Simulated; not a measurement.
Constitutional and geometric isomers with formula CH6O2Si. Isolated molecules, 0 K electronic values unless said otherwise. One relaxed conformer stands for each flexible species; it need not be the lowest. Strings in code marks are SMILES.

Quantity: electronic energy of isomers of CH6O2Si relative to `C[SiH](O)O` (O–Si–O–H torsion 118°, O–Si–O–H torsion -51°), in kcal/mol.

A: `OCO[SiH3]` (H–O–C–O torsion -66°, O–C–O–Si torsion -57°)
B: `CO[SiH2]O` (C–O–Si–O torsion -165°, O–Si–O–H torsion 55°)
C: `OC(O)[SiH3]` (H–O–C–Si torsion 176°, Si–C–O–H torsion 58°)
D: `OC[SiH2]O`

Rank these by electronic energy of isomers of CH6O2Si relative to `C[SiH](O)O` (O–Si–O–H torsion 118°, O–Si–O–H torsion -51°) (lowest first), as frozen-core CCSD(T)/cc-pVTZ // B3LYP-D3(BJ)/def2-TZVP gives it.

B (25.4 kcal/mol), D (54.3 kcal/mol), A (60.4 kcal/mol), C (86.8 kcal/mol)
